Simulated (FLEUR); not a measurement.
FLEUR run on Li₃LaSb₂ (P-3m1, 6 atoms in the cell): self-consistent single point.

Method: LDA (Perdew-Zunger), all-electron FLAPW (FLEUR), scalar-relativistic valence.

The change in words: lattice scaled by 0.98. Reference geometry:
```yaml
crystal:
  lattice:
    - [4.72095, 0.00000, 0.00000]
    - [-2.36047, 4.08846, 0.00000]
    - [0.00000, 0.00000, 7.60762]
  atoms:
    - { symbol: Li, position: [0.00000, 0.00000, 0.50000] }
    - { symbol: Li, position: [0.66667, 0.33333, 0.35706] }
    - { symbol: Li, position: [0.33333, 0.66667, 0.64294] }
    - { symbol: La, position: [0.00000, 0.00000, 0.00000] }
    - { symbol: Sb, position: [0.33333, 0.66667, 0.25864] }
    - { symbol: Sb, position: [0.66667, 0.33333, 0.74136] }
```

Reference input (self-consistent single point, DFT, LDA (Perdew-Zunger), all-electron FLAPW (FLEUR), scalar-relativistic valence): Kmax = 4.6 1/bohr; GmaxXC = 16.1 1/bohr; xcFunctional = pz; jspins = 1; l_soc = F; mode = hist; fermiSmearingEnergy = 0.00183747 Htr; mesh (inpgen div1-3) = 4 4 3; inpgen gamma flag = true; Gmax = 16.1 1/bohr; numbands = 0; maxIterBroyd = 15. This run's input differs from it in these lines:

```diff
@@ -3,6 +3,6 @@
 &input film=f /
-1.0000000000 -0.0000000597 0.0000000000
--0.4999999483 0.8660254336 0.0000000000
-0.0000000000 0.0000000000 1.6114602764
-8.9213009158
+1.0000000000 -0.0000000141 0.0000000000
+-0.4999999877 0.8660254109 0.0000000000
+0.0000000000 0.0000000000 1.6114603267
+8.7428751405
 1.0 1.0 1.0
@@ -48,5 +48,5 @@
          <bravaisMatrix>
-            <row-1>    8.9213009157999998    -0.0000005326016647     0.0000000000000000</row-1>
-            <row-2>   -4.4606499966687423     7.7260734938817714     0.0000000000000000</row-2>
-            <row-3>    0.0000000000000000     0.0000000000000000    14.3763220396226394</row-3>
+            <row-1>    8.7428751405000007    -0.0000001232745395     0.0000000000000000</row-1>
+            <row-2>   -4.3714374627126356     7.5715520359989084     0.0000000000000000</row-2>
+            <row-3>    0.0000000000000000     0.0000000000000000    14.0887964302074398</row-3>
          </bravaisMatrix>
```

Output (repeated stretches shortened):

```
 Iteration:     1   Distance:       3.75280021 me/bohr^3
 Iteration:     2   Distance:       3.48949201 me/bohr^3
 Iteration:     3   Distance:       2.31394901 me/bohr^3
 Iteration:     4   Distance:       1.49496797 me/bohr^3
 Iteration:     5   Distance:       0.76912006 me/bohr^3
   [... 10 lines left out ...]
 Iteration:    16   Distance:       0.00004495 me/bohr^3
 Iteration:    17   Distance:       0.00002396 me/bohr^3
 Iteration:    18   Distance:       0.00001445 me/bohr^3
 Iteration:    19   Distance:       0.00000352 me/bohr^3
 Reset of history
 Run finished successfully
 Stop message:
   Structural relaxation: new displacements generated

[file out, last iteration]
             iter=     20
[...]
          total density-effective poten   -3.5868193759E+04
          total charge density-energy d   -5.3346236852E+02
 Updated energy parameters for spin:           1
[...]
 fermi energy and band-weighting factors:
    0.329405    0.329405

[...]
FERMIE:
          first approx. to ef    (T=0)  :   0.229598 htr   (energy of the highest occ. eigenvalue)
          number of occ. states  (T=0)  :        198
          first approx. to seigv (T=0)  : -18.447718 htr
          sum of weights of occ. states :  22.000000
          sum of semicore charge        :   0.000000 e
FERHIS:  Fermi-Energy by histogram:
          bandgap                     :   0.013206 htr
   [... lines left out ...]
          charge neutrality (T=0)     :   0.000000    (zero if the highest occ. eigenvalue is "entirely" occupied)
     EF_NEWTON:  Adjust Fermi-Energy by Newton-Method.
 Direct bandgap for spin            1 :    4.2895166576887911E-002  Htr
 ---->    free energy=                    -21470.0595887689 htr
   [... lines left out ...]
 TOTAL FORCE FOR ATOM TYPE=  2  X= -4.371   Y=  2.524   Z=  5.031
                       FX_TOT= 0.000000 FY_TOT= 0.000000 FZ_TOT=-0.000427
 TOTAL FORCE FOR ATOM TYPE=  3  X=  0.000   Y=  0.000   Z=  0.000
                       FX_TOT= 0.000000 FY_TOT= 0.000000 FZ_TOT= 0.000000
 TOTAL FORCE FOR ATOM TYPE=  4  X=  4.371   Y= -2.524   Z=  3.644
                       FX_TOT= 0.000000 FY_TOT= 0.000000 FZ_TOT=-0.002241
```

The run converged in 19 iterations. FLEUR gives forces in its relaxation mode, with a further iteration, so its stop message speaks of a relaxation. Against the reference run the free energy falls by 34.3 meV/atom, the largest force goes from 0.218 to 0.115 eV/Å and the gap on the mesh goes from 0.403 to 0.359 eV.

The starting cell comes from a database of computed structures (which also holds hypothetical and non-ambient phases and stackings), without a prior relaxation at this level. Its lattice was rescaled by a random factor within 2.5 % of one. For this run, on top of that: lattice scaled by 0.98. Spin-orbit coupling is off. Values depend on the basis (sphere radii, cutoffs, local orbitals), which need not be converged.

Cost on one core of a shared machine: roughly 6 min.
